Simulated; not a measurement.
**Tl2WCl6 (started from the K2PtCl6 type) (Fm-3m): how robust is the cRPA U?**

What does U in Tl2WCl6 (started from the K2PtCl6 type) (Fm-3m) depend on besides the window?

Program: an electronic-structure code. Level of theory: constrained RPA on LDA, plane waves, PAW. Results are calculated unless marked as measured.

The structure was built from a prototype and need not be the compound's stable phase.

### 1. The starting structure

Symmetry: Fm-3m, No. 225, cubic system. Conventional cell: a = 9.435 Å, b = 9.435 Å, c = 9.435 Å, α = 90.00°, β = 90.00°, γ = 90.00°. Tl has 12 Cl at 3.34 Å nearest. W has 6 Cl at 2.33 Å nearest. Nearest to Cl lie 1 W at 2.33 Å. Farther neighbours and most contacts between anions are not listed.

The structure was relaxed with LDA. The structure type comes from a generator and need not be one that this composition takes. The structure was generated from a model, not taken from a measurement. The runs that relaxed it are not among those shown. The program's search for lower electronic states was switched off, so nothing shows that the state found is the lowest. Spin-orbit coupling is left out unless a step names it. The default PAW set here is soft_2. Its files were made with PBE.

### 2. Base: W t2g, bands v1 to c2, 2×2×2 mesh, medium accuracy

Constrained RPA screens the interaction with every transition except those inside the target bands, which a later many-body model would treat itself.

File input.yaml:

```yaml
crystal:
  lattice:
    - [4.71728927, 0.0, 4.71728927]
    - [4.71728927, 4.71728927, 0.0]
    - [0.0, 4.71728927, 4.71728927]
  atoms:
    - { symbol: Tl, position: [0.25, 0.25, 0.25] }
    - { symbol: Tl, position: [0.75, 0.75, 0.75] }
    - { symbol: W, position: [0.0, 0.0, 0.0] }
    - { symbol: Cl, position: [0.2471839755, 0.2471839755, 0.7528160245] }
    - { symbol: Cl, position: [0.7528160245, 0.7528160245, 0.2471839755] }
    - { symbol: Cl, position: [0.2471839755, 0.7528160245, 0.2471839755] }
    - { symbol: Cl, position: [0.7528160245, 0.2471839755, 0.7528160245] }
    - { symbol: Cl, position: [0.7528160245, 0.2471839755, 0.2471839755] }
    - { symbol: Cl, position: [0.2471839755, 0.7528160245, 0.7528160245] }
kpoints:
  mp_grid: { grid: [4, 4, 4] }
hamiltonian:
  xc: lda
scf:
  occupations: { method: gaussian, width: 0.08 }
  n_extra_bands: 19
  max_iter: 150
  lower_state_search: "off"
output:
  crpa:
    kmesh: [2, 2, 2]
    target_bands: [v1, c2]
    projections: [{ species: W, l: d, shell: 5, orbitals: [dxz, dyz, dxy] }]
  local_orbitals:
    kmesh: [4, 4, 4]
    orbitals: [{ species: W, l: d, shell: 5, orbitals: [dxz, dyz, dxy] }]
    window: { bands: [v1, c2] }
    seedname: lo
```

Run with:

```
$ dft run input.yaml --threads 4 --pin off --max-ram 14745MiB --backend cpu --events-out ev --progress --plain --runs-dir out
```

Numbers of over 12 decimals in the logs are rounded to 6 here.

Log:

```text
scf.n_extra_bands = 19 over 41 filled bands (N_el = 82.0): the run solves 60 bands
Engine: dft, aarch64-unknown-linux-gnu
Pseudopotentials: kind: paw
Pseudopotential: Tl, paw, valence charge 13, recommended cutoff 420 eV (normal), Tl.paw
Pseudopotential: W, paw, valence charge 14, recommended cutoff 420 eV (normal), W.paw
Pseudopotential: Cl, paw, valence charge 7, recommended cutoff 420 eV (normal), Cl.paw
Functional definition: SPW92
  exchange = slater_x
  correlation = pw_c
Crystal: 9 atoms, lattice volume = 209.946 Å³
Basis set: ecut = 420 eV, 4111 PW (Γ)
Bands: 60, of which v1, the nominal top of the filled ones, is band 41 counted from 1 (40 counted from 0)
Symmetry: 48 space group operations
Space group: Fm-3m (ITA 225), of the structure as read, at distance tolerance 5.9e-5 Å
k-points: 8 of 64
Non-local potential: Tl, projectors of the file, l = 0: 2, l = 1: 2, l = 2: 2, l = 3: 1
Non-local potential: W, projectors of the file, l = 0: 3, l = 1: 2, l = 2: 2, l = 3: 1
Non-local potential: Cl, projectors of the file, l = 0: 2, l = 1: 2, l = 2: 2
PAW form: soft (Blöchl's): semilocal exchange-correlation on the pseudo side does not see the compensation charge
PAW frozen core: Tl, regenerated for the run's functional, and the local potential with it (the file was generated under x = pbe(κ = 0.804, μ = 0.219515), c = pbe(β = 0.066725))
PAW frozen core: W, regenerated for the run's functional, and the local potential with it (the file was generated under x = pbe(κ = 0.804, μ = 0.219515), c = pbe(β = 0.066725))
PAW frozen core: Cl, regenerated for the run's functional, and the local potential with it (the file was generated under x = pbe(κ = 0.804, μ = 0.219515), c = pbe(β = 0.066725))
PAW one-centre angular grid: Tl, 590 points (default); XC on 64 Gauss nodes
PAW one-centre angular grid: W, 590 points (default); XC on 64 Gauss nodes
PAW one-centre angular grid: Cl, 110 points (default); XC on 64 Gauss nodes
Initial density: superposition of atomic densities (neutral atoms: chi_scale 0, normalization atom), corrected by the library's trained network
Initial wavefunctions: pseudopotential atomic-orbital guess
Functional: x = slater, c = lda
SCF iter   1: F=—  HF=-38695.247592 eV  |F-HF|=—  |Δ(HF+E_count)|=         —  Δρ=8.19e-3  dr2=2.24e-1  ethr=1.77e-3  ⟨swp⟩=5.8  Hψ=2058  notcnv=0  defer=57
preconditioner: auto → Kerker (q_TF=auto, 2.333 Å⁻¹)  [metal: Δε(μ)=0.045 eV  Ē_g=13.149 eV  σ=0.080 eV  W_gap=0.31  n_scr=58 (ndim 8)  ℏωp=22.0 eV  f_vac=0.007  D(μ)=12.88/eV (n_scr^D=136)]
SCF iter   2: F=—  HF=-38695.200791 eV  |F-HF|=—  |Δ(HF+E_count)|=   4.68e-2  Δρ=3.46e-3  dr2=2.21e-2  ethr=2.73e-4  ⟨swp⟩=2.0  Hψ=597  notcnv=0  defer=69
[...]
SCF iter   7: F=—  HF=-38695.193542 eV  |F-HF|=—  |Δ(HF+E_count)|=   9.24e-7  Δρ=9.31e-6  dr2=6.34e-7  ethr=4.53e-9  ⟨swp⟩=2.1  Hψ=683  notcnv=0  defer=69
SCF iter   8: F=—  HF=-38695.193542 eV  |F-HF|=—  |Δ(HF+E_count)|=   7.47e-8  Δρ=3.96e-6  dr2=1.17e-7  ethr=7.73e-10  ⟨swp⟩=2.2  Hψ=629  notcnv=0  defer=69
SCF iter   9: F=-38695.193542 eV  HF=-38695.193542 eV  |F-HF|=8.88e-10  |Δ(HF+E_count)|=   6.30e-9  Δρ=1.20e-6  dr2=6.23e-9  ethr=1.22e-10  ⟨swp⟩=11.1  Hψ=1777  notcnv=0
SCF 1 converged in 9 iterations: F = -38695.193542 eV  dr2 = 6.23e-9
[...]
NSCF: frozen V_eff on 11 k-points
NSCF: frozen V_eff on 3 k-points
[...]
cRPA screening: q 1/8
cRPA screening: q 2/8
cRPA screening: q 6/8 (q-point 4)
SCF converged after 9 iterations
Free energy (F): -38695.193542 eV
Harris-Foulkes:  -38695.193542 eV  (|F-HF|=8.88e-10)
Internal energy: -38695.153083 eV  (E = F + TS)
E sigma→0 (E₀):  -38695.173312 eV
Entropy (-TS):   -0.040459 eV (-4.495 meV/atom)
Fermi energy:    7.538007 eV
--- Per-component energies (eV) ---
  E_band       = -374.452665
  E_kinetic    = 2081.139797
  E_local      = -4715.106589  (includes V_loc(G=0)·N_el)
  E_nonlocal   = 832.877259
  E_hartree    = 1670.152491
  E_xc         = -1357.390783
  E_vxc        = -1251.941492  (∫ρ·V_xc dr)
  E_paw        = -31792.491581  (= ΣΔE_a)
  E_vpaw       = -661.727091  (= ΣTr[D̂ρ^β])
  E_aug_tail   = 0.000590  (compensation charges beyond the density's cutoff)
  E_ewald      = -5415.477249
  E_core_change = 1.142982  (= ΣΔE_core)
  E_smearing   = -0.040459  (= −TS)
  E_closure    = 0.000000  (closes the sum)
  Σ components = -38695.193542   (vs F -38695.193542, Δ=0.00e0)
--- Band table (eV; the first three rows and the last of 8) ---
  k-point 0: bands = [... 37 lower, 4.9195, 4.9195, 4.9195, 7.0738, 7.0738, 7.0738, 11.3927, 11.3927, ... 15 higher]
  k-point 1: bands = [... 37 lower, 4.6803, 4.6803, 4.7541, 7.3100, 7.3402, 7.3402, 10.7369, 10.9543, ... 15 higher]
  k-point 2: bands = [... 37 lower, 4.5038, 4.5038, 4.6459, 7.5685, 7.5700, 7.5700, 9.5567, 9.8163, ... 15 higher]
  k-point 7: bands = [... 37 lower, 4.4647, 4.7621, 4.7621, 7.7807, 7.7807, 8.0691, 9.7671, 9.9058, ... 15 higher]
--- cRPA (band scheme, projected local orbitals): target bands 41..43 (1-based), 3 Wannier function(s), 2×2×2 mesh, 86 bands' worth read of 91 solved, ecut_chi 136.0 eV, v(q+G=0) probe_charge, pair densities all_electron ---
  bands read: the sum over 86 bands ends inside a degenerate multiplet in 1 slot, whose members it reads at an even weight; the widest, k=0: bands 86 to 87 (counted from 1) at 1/2 each
  χ-basis size per q: N_G = 740..754
  window electrons = 2.0000, filled by tetrahedron_uncorrected; constrained ε̄⁻¹(q = 0, 0) head = 0.173003; min gauge Gram eig = 0.6014
  Kanamori averages over each shell's own Wannier functions (sites counted from 0, functions from 1):
    Site 2, 5D, 3 of 5 d orbitals (Wannier functions 1, 2, 3; wannier90's mr 2, 3, 5):
      screened: U = 2.3331 eV, U' = 1.8282 eV, J = 0.2191 eV
      screened, to within: U = 4.5e-3 eV, U' = 4.5e-3 eV, J = 4.6e-4 eV
      bare: V = 9.5483 eV, V' = 8.8089 eV, J = 0.3160 eV
  Hermiticity witness max|P − P†| over intra, direct and exchange elements: 8.88e-15 eV (screened), 1.34e-26 eV (bare)
  Reality witness max|Im| over intra, direct and exchange elements: 3.93e-17 eV (screened), 1.69e-16 eV (bare)
```

The job ended after 20 s (4 threads of Arm Neoverse V2, shared host; peak memory 1 GiB; 75 s of CPU time).

This step gave:

| Item | Value |
| --- | --- |
| U | 2.333 eV |
| U prime (inter-orbital) | 1.828 eV |
| J | 0.2191 eV |
| bare V | 9.548 eV |
| bare J | 0.3160 eV |
| stated bound on U | 0.004426 eV |
| U over bare V | 0.2444 |
| electrons in the window | 2.000 |
| head of the constrained inverse dielectric matrix | 0.1730 |
| least eigenvalue of the projection's overlap | 0.6014 |
| target functions | 3 |
| bands in the sums | 86 |
| r.m.s. miss of the model bands | 0.002205 eV |
| width of the target bands | 0.9968 eV |
| weight of the projected orbitals in the window | 0.6994 |

On the W t2g shell, screening brings the on-site interaction from 9.5 eV down to U = 2.33 eV.

### 3. Changed: 4×4×4 mesh

Changes to input.yaml since step 2:

```diff
@@ -26,9 +26,4 @@
   crpa:
-    kmesh: [2, 2, 2]
+    kmesh: [4, 4, 4]
     target_bands: [v1, c2]
     projections: [{ species: W, l: d, shell: 5, orbitals: [dxz, dyz, dxy] }]
-  local_orbitals:
-    kmesh: [4, 4, 4]
-    orbitals: [{ species: W, l: d, shell: 5, orbitals: [dxz, dyz, dxy] }]
-    window: { bands: [v1, c2] }
-    seedname: lo
```

Log:

```text
[...]
Crystal: 9 atoms, lattice volume = 209.946 Å³
Basis set: ecut = 420 eV, 4111 PW (Γ)
Bands: 60, of which v1, the nominal top of the filled ones, is band 41 counted from 1 (40 counted from 0)
Symmetry: 48 space group operations
[...]
k-points: 8 of 64
[...]
SCF iter   1: F=—  HF=-38695.247592 eV  |F-HF|=—  |Δ(HF+E_count)|=         —  Δρ=8.19e-3  dr2=2.24e-1  ethr=1.77e-3  ⟨swp⟩=5.8  Hψ=2058  notcnv=0  defer=57
[...]
SCF iter   9: F=-38695.193542 eV  HF=-38695.193542 eV  |F-HF|=8.88e-10  |Δ(HF+E_count)|=   6.30e-9  Δρ=1.20e-6  dr2=6.23e-9  ethr=1.22e-10  ⟨swp⟩=11.1  Hψ=1777  notcnv=0
SCF 1 converged in 9 iterations: F = -38695.193542 eV  dr2 = 6.23e-9
[...]
NSCF: frozen V_eff on 8 k-points
[...]
cRPA screening: q 1/64
cRPA screening: q 2/64
cRPA screening: q 10/64 (q-point 3)
cRPA screening: q 14/64 (q-point 6)
cRPA screening: q 20/64 (q-point 7)
cRPA screening: q 44/64 (q-point 8)
cRPA screening: q 56/64 (q-point 11)
cRPA screening: q 59/64 (q-point 28)
SCF converged after 9 iterations
Free energy (F): -38695.193542 eV
[...]
Internal energy: -38695.153083 eV  (E = F + TS)
E sigma→0 (E₀):  -38695.173312 eV
Entropy (-TS):   -0.040459 eV (-4.495 meV/atom)
Fermi energy:    7.538007 eV
[...]
--- Band table (eV; the first three rows and the last of 8) ---
  k-point 0: bands = [... 37 lower, 4.9195, 4.9195, 4.9195, 7.0738, 7.0738, 7.0738, 11.3927, 11.3927, ... 15 higher]
  k-point 1: bands = [... 37 lower, 4.6803, 4.6803, 4.7541, 7.3100, 7.3402, 7.3402, 10.7369, 10.9543, ... 15 higher]
  k-point 2: bands = [... 37 lower, 4.5038, 4.5038, 4.6459, 7.5685, 7.5700, 7.5700, 9.5567, 9.8163, ... 15 higher]
  k-point 7: bands = [... 37 lower, 4.4647, 4.7621, 4.7621, 7.7807, 7.7807, 8.0691, 9.7671, 9.9058, ... 15 higher]
[...]
χ-basis size per q: N_G = 740..769
[...]
Site 2, 5D, 3 of 5 d orbitals (Wannier functions 1, 2, 3; wannier90's mr 2, 3, 5):
      screened: U = 2.4159 eV, U' = 1.9119 eV, J = 0.2192 eV
      screened, to within: U = 4.9e-3 eV, U' = 4.9e-3 eV, J = 4.8e-4 eV
      bare: V = 9.3978 eV, V' = 8.6569 eV, J = 0.3164 eV
[...]
```

It took 3.2 min on 4 threads; peak memory 1.4 GiB; 13 min of CPU time.

This step gave:

```
U                                                 : 2.416 eV
U prime (inter-orbital)                           : 1.912 eV
J                                                 : 0.2192 eV
bare V                                            : 9.398 eV
bare J                                            : 0.3164 eV
stated bound on U                                 : 0.004888 eV
U over bare V                                     : 0.2571
electrons in the window                           : 2.000
head of the constrained inverse dielectric matrix : 0.2115
least eigenvalue of the projection's overlap      : 0.6014
target functions                                  : 3
bands in the sums                                 : 86
width of the target bands                         : 0.9968 eV
weight of the projected orbitals in the window    : 0.6994
```

On the W t2g shell, screening brings the on-site interaction from 9.4 eV down to U = 2.42 eV.

### 4. Changed: sums over states

Changes to input.yaml since step 3:

```diff
@@ -26,4 +26,7 @@
   crpa:
-    kmesh: [4, 4, 4]
+    kmesh: [2, 2, 2]
     target_bands: [v1, c2]
     projections: [{ species: W, l: d, shell: 5, orbitals: [dxz, dyz, dxy] }]
+    accuracy: sum_over_states
+    n_empty_bands: 164
+    ecut_chi: 250
```

Log:

```text
[...]
Crystal: 9 atoms, lattice volume = 209.946 Å³
Basis set: ecut = 420 eV, 4111 PW (Γ)
Bands: 60, of which v1, the nominal top of the filled ones, is band 41 counted from 1 (40 counted from 0)
Symmetry: 48 space group operations
[...]
k-points: 8 of 64
[...]
χ-basis size per q: N_G = 1868..1893
[...]
U and J over all bands: no bound (output.crpa.accuracy: sum_over_states); those below are of the sums over the bands read on the sphere of ecut_chi, with what the atoms add
[...]
Site 2, 5D, 3 of 5 d orbitals (Wannier functions 1, 2, 3; wannier90's mr 2, 3, 5):
      screened: U = 2.3722 eV, U' = 1.8274 eV, J = 0.2361 eV
      bare: V = 9.5483 eV, V' = 8.8089 eV, J = 0.3160 eV
[...]
[key lines of the parts left out:]
SCF converged after 9 iterations
Free energy (F): -38695.193542 eV
Fermi energy:    7.538007 eV
```

It took 15 s on 4 threads; peak memory 1 GiB.

This variant gives U = 2.37 eV against 2.33 eV. It is a finite sum over empty states with no bound on its error and stays out of the table below.

### 5. Changed: accuracy high

Changes to input.yaml since step 4:

```diff
@@ -29,4 +29,2 @@
     projections: [{ species: W, l: d, shell: 5, orbitals: [dxz, dyz, dxy] }]
-    accuracy: sum_over_states
-    n_empty_bands: 164
-    ecut_chi: 250
+    accuracy: high
```

Log:

```text
[...]
Crystal: 9 atoms, lattice volume = 209.946 Å³
Basis set: ecut = 420 eV, 4111 PW (Γ)
Bands: 60, of which v1, the nominal top of the filled ones, is band 41 counted from 1 (40 counted from 0)
Symmetry: 48 space group operations
[...]
k-points: 8 of 64
[...]
k-point 7: bands = [... 37 lower, 4.4647, 4.7621, 4.7621, 7.7807, 7.7807, 8.0691, 9.7671, 9.9058, ... 15 higher]
[...]
χ-basis size per q: N_G = 740..754
[...]
Site 2, 5D, 3 of 5 d orbitals (Wannier functions 1, 2, 3; wannier90's mr 2, 3, 5):
      screened: U = 2.3339 eV, U' = 1.8287 eV, J = 0.2192 eV
      screened, to within: U = 5.3e-4 eV, U' = 5.3e-4 eV, J = 4.0e-5 eV
      bare: V = 9.5483 eV, V' = 8.8089 eV, J = 0.3160 eV
[...]
[key lines of the parts left out:]
SCF converged after 9 iterations
Free energy (F): -38695.193542 eV
Fermi energy:    7.538007 eV
```

It took 29 s on 4 threads; peak memory 1.2 GiB; 1.8 min of CPU time.

Numbers from this step:

```yaml
u: 2.334 eV
u_prime_inter_orbital: 1.829 eV
j: 0.2192 eV
bare_v: 9.548 eV
bare_j: 0.3160 eV
stated_bound_on_u: 5.24e-4 eV
u_over_bare_v: 0.2444
electrons_in_the_window: 2.000
head_of_the_constrained_inverse_dielectric_matrix: 0.1730
least_eigenvalue_of_the_projection_s_overlap: 0.6014
target_functions: 3
bands_in_the_sums: 86
width_of_the_target_bands: 0.9968 eV
weight_of_the_projected_orbitals_in_the_window: 0.6994
```

On the W t2g shell, screening brings the on-site interaction from 9.5 eV down to U = 2.33 eV.

### 6. Changed: a wide Fermi-Dirac smearing

Changes to input.yaml since step 5:

```diff
@@ -20,3 +20,3 @@
 scf:
-  occupations: { method: gaussian, width: 0.08 }
+  occupations: { method: fermi_dirac, width: 0.5 }
   n_extra_bands: 19
@@ -29,2 +29 @@
     projections: [{ species: W, l: d, shell: 5, orbitals: [dxz, dyz, dxy] }]
-    accuracy: high
```

Log:

```text
scf.n_extra_bands = 19 over 41 filled bands (N_el = 82.0): the run solves 60 bands
Engine: dft, aarch64-unknown-linux-gnu
Pseudopotentials: kind: paw
Pseudopotential: Tl, paw, valence charge 13, recommended cutoff 420 eV (normal), Tl.paw
Pseudopotential: W, paw, valence charge 14, recommended cutoff 420 eV (normal), W.paw
Pseudopotential: Cl, paw, valence charge 7, recommended cutoff 420 eV (normal), Cl.paw
[...]
k-point 2: bands = [... 37 lower, 4.5147, 4.5147, 4.6514, 7.5877, 7.5923, 7.5923, 9.5555, 9.8176, ... 15 higher]
  k-point 7: bands = [... 37 lower, 4.4763, 4.7684, 4.7684, 7.8031, 7.8031, 8.0931, 9.7673, 9.9072, ... 15 higher]
Error: cRPA refused: cRPA: band v10 at k-index 0 must be full below output.crpa.target_bands = [v1, c2] or empty above, but its occupation deviates by 1.20e-3 of a full band (tolerance 1e-3). Include the band in the window or, for the tail of a fermi_dirac temperature, lower scf.occupations.width or leave the width out
[key lines of the parts left out:]
SCF converged after 8 iterations
Free energy (F): -38696.703796 eV
Fermi energy:    7.301342 eV
```

Wall time 2.7 s (4 threads); peak memory 0.64 GiB.

The self-consistent loop converged; the step after it was not made. The program's words: cRPA refused: cRPA: band v10 at k-index 0 must be full below output.crpa.target_bands = [v1, c2] or empty above, but its occupation deviates by 1.20e-3 of a full band (tolerance 1e-3). Include the band in the window or, for the tail of a fermi_dirac temperature, lower scf.occupations.width or leave the width out

The fault put into this input: a wide Fermi-Dirac smearing.

[end of part 1 of 2]

[Paths, hosts, dates, memory and timing lines, banners, echoed tables and standing remarks are left out of the program output.]

[Logs are printed without paths, hosts, clocks, repeated set-up lines and the standing remarks that a program may print on its own settings, such as how far it seeks lower states.]

[Runs of the session that timed out or met a known fault of the program may be left out.]

[Hosts, paths, dates, database ids (printed as entryN), source tags and the programs' standing remarks are cut or masked in the printed files.]
